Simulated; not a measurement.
# What K3SBr (built on the sites of a database entry of K3BrO) distorts into, part 2 of 2

Wanted: the energy along a soft mode of K3SBr (built on the sites of a database entry of K3BrO) and the structure at the end.

DFT PBEsol, scalar-relativistic, plane waves, PAW.

So far, highest frequency on the path or at a solved wavevector (cm⁻¹): step 2 (response at finite wavevector) 270. Also lowest frequency on the path (cm⁻¹): step 2 -59.2.

The structure was built from a prototype and need not be the compound's stable phase.

## Step 6: Relaxation from the frozen mode

Starting from the lowest point found, all atoms and the cell are let go, so that strain and other modes of the same symmetry can join in.

The input, input.yaml:

```yaml
crystal:
  lattice:
    - [5.9008926545, 5.9008926545, 0.0]
    - [5.9008926545, 0.0, 5.9008926545]
    - [5.9008926545, 0.0, -5.9008926545]
  atoms:
    - { symbol: K, position: [-0.0718982862, 0.3218982862, 0.8218982862] }
    - { symbol: K, position: [0.0718982862, 0.6781017138, 0.1781017138] }
    - { symbol: K, position: [0.5, 0.7859491431, 0.7140508569] }
    - { symbol: K, position: [0.5, 0.2140508569, 0.2859491431] }
    - { symbol: K, position: [0.0, 0.7859491431, 0.7140508569] }
    - { symbol: K, position: [0.0, 0.2140508569, 0.2859491431] }
    - { symbol: Br, position: [0.5, 0.25, 0.75] }
    - { symbol: Br, position: [0.5, 0.75, 0.25] }
    - { symbol: S, position: [0.0, 0.5, 0.5] }
    - { symbol: S, position: [0.0, 0.0, 0.0] }
kpoints:
  mp_grid: { grid: [4, 4, 4] }
hamiltonian:
  xc: pbesol
scf:
  occupations: { method: fixed }
output:
  forces: true
  stress: true
  eigenvalues: true
relax:
  adjacent_minimum: "off"
  f_tol: 0.002
  max_steps: 120
  cell: { stress_tol: 0.03 }
```

Command:

```
dft run input.yaml --threads 8 --pin off --max-ram 14336MiB --backend cpu --events-out ev --progress --plain --runs-dir out
```

Numbers of over 12 decimals in the logs are rounded to 6 here.

The program printed:

```text
[...]
Crystal: 10 atoms, lattice volume = 410.944 Å³
Basis set: ecut = 420 eV, 7991 PW (Γ), exchange–correlation on 120×120×120 points (8 copies of the dense FFT grid, shifted against one another)
Bands: 50, of which v1, the nominal top of the filled ones, is band 40 counted from 1 (39 counted from 0)
Symmetry: 8 space group operations
[...]
k-points: 18 of 64
[...]
SCF iter   1: F=—  HF=-16351.177105 eV  |F-HF|=—  |Δ(HF+E_count)|=         —  Δρ=2.33e-3  dr2=4.92e-2  ethr=1.77e-3  ⟨swp⟩=5.1  Hψ=3452  notcnv=0  defer=122
[...]
SCF iter   7: F=-16351.161587 eV  HF=-16351.161587 eV  |F-HF|=4.43e-8  |Δ(HF+E_count)|=   4.93e-7  Δρ=1.39e-6  dr2=1.45e-8  ethr=1.25e-10  ⟨swp⟩=19.8  Hψ=5945  notcnv=0
SCF 1 converged in 7 iterations: F = -16351.161587 eV  dr2 = 1.45e-8
[...]
relax step   1: F+E_penalty+E_count = -16351.16158655 eV  Δ(F+E_penalty+E_count) = +0.000e0 eV  max|allowed force component| = 1.571e-1 eV/Å  Δτ_max = 0.0000 Å  P = -0.370 GPa  Ω = 410.944 Å³  (7 SCF iters, dr2 threshold 1.00e-7 eV, accepted)
Crystal: 10 atoms, lattice volume = 406.674 Å³
Basis set: ecut = 420 eV, 7871 PW (Γ), exchange–correlation on 120×120×120 points (8 copies of the dense FFT grid, shifted against one another)
[...]
iter 1 solved again at ethr=4.90e-5 eV; its pass at ethr=3.10e-3 eV (dr2=3.92e-2 eV) is discarded
[...]
SCF iter   6: F=-16351.245892 eV  HF=-16351.245892 eV  |F-HF|=1.09e-7  |Δ(HF+E_count)|=   3.63e-6  Δρ=4.19e-6  dr2=8.89e-8  ethr=1.25e-9  ⟨swp⟩=13.7  Hψ=5083  notcnv=0
SCF 2 converged in 6 iterations: F = -16351.245892 eV  dr2 = 8.89e-8
[...]
relax step   2: F+E_penalty+E_count = -16351.24589228 eV  Δ(F+E_penalty+E_count) = -8.431e-2 eV  max|allowed force component| = 1.641e-1 eV/Å  Δτ_max = 0.0867 Å  P = -0.349 GPa  Ω = 406.674 Å³  energy of the carried Pulay correction = +7.651e-5 eV  (6 SCF iters, dr2 threshold 1.00e-6 eV, accepted)
Crystal: 10 atoms, lattice volume = 396.640 Å³
Basis set: ecut = 420 eV, 7751 PW (Γ), exchange–correlation on 120×120×120 points (8 copies of the dense FFT grid, shifted against one another)
[...]
SCF iter   6: F=-16351.430611 eV  HF=-16351.430610 eV  |F-HF|=6.29e-7  |Δ(HF+E_count)|=   1.94e-5  Δρ=8.29e-6  dr2=3.57e-7  ethr=1.25e-9  ⟨swp⟩=15.2  Hψ=5510  notcnv=0
SCF 3 converged in 6 iterations: F = -16351.430611 eV  dr2 = 3.57e-7
relax step   3: F+E_penalty+E_count = -16351.43061083 eV  Δ(F+E_penalty+E_count) = -1.847e-1 eV  max|allowed force component| = 1.455e-1 eV/Å  Δτ_max = 0.1924 Å  P = -0.300 GPa  Ω = 396.640 Å³  energy of the carried Pulay correction = +2.595e-4 eV  (6 SCF iters, dr2 threshold 1.00e-6 eV, accepted)
[...]
relax step   4: F+E_penalty+E_count = -16351.58364316 eV  Δ(F+E_penalty+E_count) = -1.530e-1 eV  max|allowed force component| = 1.119e-1 eV/Å  Δτ_max = 0.1950 Å  P = -0.166 GPa  Ω = 385.025 Å³  energy of the carried Pulay correction = +4.770e-4 eV  (6 SCF iters, dr2 threshold 1.00e-6 eV, accepted)
[...]
relax step   5: F+E_penalty+E_count = -16351.58604677 eV  Δ(F+E_penalty+E_count) = -2.404e-3 eV  max|allowed force component| = 1.343e-1 eV/Å  Δτ_max = 0.1781 Å  P = +0.340 GPa  Ω = 373.262 Å³  energy of the carried Pulay correction = +7.040e-4 eV  (6 SCF iters, dr2 threshold 7.83e-7 eV, accepted)
[...]
relax step   6: F+E_penalty+E_count = -16351.61690208 eV  Δ(F+E_penalty+E_count) = -3.086e-2 eV  max|allowed force component| = 4.770e-2 eV/Å  Δτ_max = 0.1130 Å  P = +0.074 GPa  Ω = 381.252 Å³  energy of the carried Pulay correction = +5.491e-4 eV  (6 SCF iters, dr2 threshold 1.00e-6 eV, accepted)
[...]
relax step   7: F+E_penalty+E_count = -16351.61693716 eV  Δ(F+E_penalty+E_count) = -3.508e-5 eV  max|allowed force component| = 4.773e-2 eV/Å  Δτ_max = 0.0633 Å  P = +0.003 GPa  Ω = 382.607 Å³  energy of the carried Pulay correction = +5.232e-4 eV  (7 SCF iters, dr2 threshold 1.42e-7 eV, accepted)
[...]
relax step   8: F+E_penalty+E_count = -16351.62226649 eV  Δ(F+E_penalty+E_count) = -5.329e-3 eV  max|allowed force component| = 2.383e-3 eV/Å  Δτ_max = 0.0314 Å  P = -0.005 GPa  Ω = 382.824 Å³  energy of the carried Pulay correction = +5.190e-4 eV  (5 SCF iters, dr2 threshold 1.42e-7 eV, accepted)
[...]
relax step   9: F+E_penalty+E_count = -16351.62238053 eV  Δ(F+E_penalty+E_count) = -1.140e-4 eV  max|allowed force component| = 7.790e-4 eV/Å  Δτ_max = 0.0035 Å  P = +0.001 GPa  Ω = 382.656 Å³  energy of the carried Pulay correction = +5.222e-4 eV  (6 SCF iters, dr2 threshold 2.61e-9 eV, accepted)
[...]
SCF iter   4: F=-16351.621791 eV  HF=-16351.621791 eV  |F-HF|=3.09e-11  |Δ(HF+E_count)|=  2.58e-10  Δρ=1.25e-7  dr2=2.96e-11  ethr=1.00e-12  ⟨swp⟩=17.6  Hψ=6581  notcnv=0
SCF 10 converged in 4 iterations: F = -16351.621791 eV  dr2 = 2.96e-11
relax step  10: F+E_penalty+E_count = -16351.62179070 eV  Δ(F+E_penalty+E_count) = +5.898e-4 eV  max|allowed force component| = 7.729e-4 eV/Å  Δτ_max = 0.0000 Å  P = +0.002 GPa  Ω = 382.656 Å³  stress off target by 5.03e-3 GPa  SCF on the basis re-selected at this cell (its energy is not comparable with the rows above)  (4 SCF iters)
basis re-selected at this cell: Δ(F+E_penalty+E_count) = +5.898e-4 eV, ΔP = +0.001 GPa vs the last step (what re-selecting the basis moved, of the pressure what is left beyond the Pulay correction that the steps carried, after the strain that the cell walked since its last selection, with what the two solves' SCF thresholds leave and, on support functions, any second-order correction that the steps lacked; it is no m [...]
SCF converged after 4 iterations
Free energy (F): -16351.621791 eV
[...]
Internal energy: -16351.621791 eV  (E = F + TS)
E sigma→0 (E₀):  -16351.621791 eV
Fermi energy:    2.287528 eV
[...]
--- Forces (eV/Å), atoms counted from 1 ---
  atom   1  K      0.00077292    -0.00077292     0.00000000
  atom   2  K     -0.00077292     0.00077292     0.00000000
  atom   3  K     -0.00000000     0.00000000     0.00025756
  atom   4  K      0.00000000     0.00000000    -0.00025756
  atom   5  K     -0.00000000     0.00000000     0.00025756
  atom   6  K     -0.00000000     0.00000000    -0.00025756
  atom   7  Br     0.00061392    -0.00061392     0.00000000
  atom   8  Br    -0.00061392     0.00061392     0.00000000
  atom   9  S      0.00000000    -0.00000000     0.00000000
  atom  10  S      0.00000000     0.00000000     0.00000000
  max |Σ_I F_I| component: 4.34e-19 eV/Å
--- Stress (GPa, compression-positive) ---
        0.004936       0.000093       0.000000
        0.000093       0.004936       0.000000
        0.000000       0.000000      -0.004330
  P = ⅓ Tr σ = 0.0018 GPa (0.018 kbar)
--- Band table (eV; the first three rows and the last of 18) ---
  k-point 0: bands = [... 36 lower, 1.6889, 2.1392, 2.2524, 2.2862, 4.0817, 6.2069, 6.2318, 6.7289, ... 6 higher]
  k-point 1: bands = [... 36 lower, 1.7746, 2.0521, 2.1693, 2.1707, 4.5368, 6.3382, 6.3720, 6.4473, ... 6 higher]
  k-point 2: bands = [... 36 lower, 1.9341, 1.9691, 1.9777, 1.9823, 5.3885, 5.5606, 6.6348, 6.6574, ... 6 higher]
  k-point 17: bands = [... 36 lower, 1.9036, 1.9036, 2.2256, 2.2256, 5.8284, 5.8284, 6.3192, 6.3192, ... 6 higher]
--- Relaxed structure (9 steps of the walk, 9 accepted, 1 SCFs on fresh bases) ---
  F+E_penalty+E_count = -16351.62179070 eV   max|allowed force component| = 7.729e-4 eV/Å   (the final SCF, on the basis selected at the relaxed cell)
  cell:  # Å, volume = 382.6563 Å³
    - [5.821185, 5.821185, 0.0]
    - [5.773798, 0.047387, 5.739644]
    - [5.773798, 0.047387, -5.739644]
  atoms:
    - { symbol: K, position: [-0.133459, 0.383459, 0.883459] }
    - { symbol: K, position: [0.133459, 0.616541, 0.116541] }
    - { symbol: K, position: [0.5, 0.826121, 0.673879] }
    - { symbol: K, position: [0.500000, 0.173879, 0.326121] }
    - { symbol: K, position: [-3.469446951953614e-18, 0.826121, 0.673879] }
    - { symbol: K, position: [0.0, 0.173879, 0.326121] }
    - { symbol: Br, position: [0.536008, 0.213992, 0.713992] }
    - { symbol: Br, position: [0.463992, 0.786008, 0.286008] }
    - { symbol: S, position: [-1.734723475976807e-18, 0.500000, 0.500000] }
    - { symbol: S, position: [3.527717403204565e-19, -1.8373528141690467e-19, -1.8373528141690482e-19] }
```

The job ended after 28 s (8 threads of Arm Neoverse V2, shared host; peak memory 1.4 GiB; 3.5 min of CPU time).

The steps of the relaxation:

| step | energy less that of the first step (eV) | largest force component (eV/Å) | pressure (GPa) | volume (Å³) |
| --- | --- | --- | --- | --- |
| 1 | 0.0000 | 0.1571 | -0.37 | 410.94 |
| 2 | -0.0843 | 0.1641 | -0.35 | 406.67 |
| 3 | -0.2690 | 0.1455 | -0.30 | 396.64 |
| 4 | -0.4221 | 0.1119 | -0.17 | 385.03 |
| 5 | -0.4245 | 0.1343 | 0.34 | 373.26 |
| 6 | -0.4553 | 0.0477 | 0.07 | 381.25 |
| 7 | -0.4554 | 0.0477 | 0.00 | 382.61 |
| 8 | -0.4607 | 0.0024 | -0.01 | 382.82 |
| 9 | -0.4608 | 0.0008 | 0.00 | 382.66 |
| 10* | -0.4602 | 0.0008 | 0.00 | 382.66 |

Relaxation steps marked * repeat the geometry before them on a plane-wave basis chosen anew for their cell, so energy and pressure can jump there.

The run keeps the 8 symmetry operations that it works with, so distortions that break them were not tested.

| conventional cell, symmetrised | before | after | change |
| --- | --- | --- | --- |
| a (Å) | 8.345 | 8.232 | -1.4 % |
| b (Å) | 11.802 | 11.479 | -2.7 % |
| c (Å) | 8.345 | 8.098 | -3.0 % |
| volume (Å³/atom) | 41.09 | 38.27 | -6.9 % |

The atoms that moved most (Å, as changes of fractional coordinates times the final cell):

| atom | dx | dy | dz | length |
| --- | --- | --- | --- | --- |
| K1 | 0.353 | -0.353 | 0.000 | 0.499 |
| K2 | -0.353 | 0.353 | 0.000 | 0.499 |
| K4 | 0.000 | 0.000 | -0.461 | 0.461 |
| K5 | 0.000 | 0.000 | 0.461 | 0.461 |
| K6 | 0.000 | 0.000 | -0.461 | 0.461 |
| K3 | 0.000 | 0.000 | 0.461 | 0.461 |
| Br7 | -0.206 | 0.206 | 0.000 | 0.292 |
| Br8 | 0.206 | -0.206 | 0.000 | 0.292 |

Final coordinates:

```xyz
10
Lattice="5.8212 5.8212 0.0000 5.7738 0.0474 5.7396 5.7738 0.0474 -5.7396" Properties=species:S:1:pos:R:3 pbc="T T T"
K     6.5380   -0.7169   -2.8698
K     5.0096    0.8116    2.8698
K    11.5713    2.9817    0.8738
K     5.7975    2.9343   -0.8738
K     8.6607    0.0711    0.8738
K     2.8869    0.0237   -0.8738
Br    8.4782    3.1642   -2.8698
Br    8.8906    2.7518    2.8698
S     5.7738    0.0474    0.0000
S     0.0000    0.0000    0.0000
```

Numbers from this step:

```yaml
pressure: 0.001847 GPa
gap_on_the_k_mesh: 1.794 eV
volume_per_atom: 38.27 Å³
```

The distorted start has space group Imma; the relaxation ends in Imma.

## Step 7: What came out

- unstable mode of the parent: q = (-0.5, -0.5, -0.5), 59i cm⁻¹
- depth at the lowest point sampled: 30.1 meV/atom
- largest atomic shift at that point: 0.6 Å
- space group reached (within 0.01 Å): Imma
- energy gained over the parent (first relaxation, on the mesh of the frozen mode): 76.1 meV/atom
- volume per atom, phase reached: 38.3 Å³
- gap on the k-mesh, phase reached: 1.79 eV

Along this mode the structure falls into Imma, 76.1 meV/atom below the parent. At the parent's cell the well is 30.10 meV/atom deep on the steps tried, with its lowest point at a shift of 0.6 Å. That is the last step tried, so the steps alone don't bracket the bottom of the well. Relaxing atoms and cell changes the gain by +46.02 meV/atom against the lowest step (energies at zero smearing). Most of the total comes from this relaxation. The modes of the phase reached were not computed on this path. Of the 4 patterns followed to their end from this parent, this one reaches the lowest energy. Each path keeps the symmetry of its pattern, so a lower phase may lie along a pattern not tried. The starting cell was built on a prototype and not taken from a measurement, so the phase need not exist.

[Logs are printed without paths, hosts, clocks, repeated set-up lines and the standing remarks that a program may print on its own settings, such as how far it seeks lower states.]

[Hosts, paths, dates, database ids (printed as entryN), source tags and the programs' standing remarks are cut or masked in the printed files.]
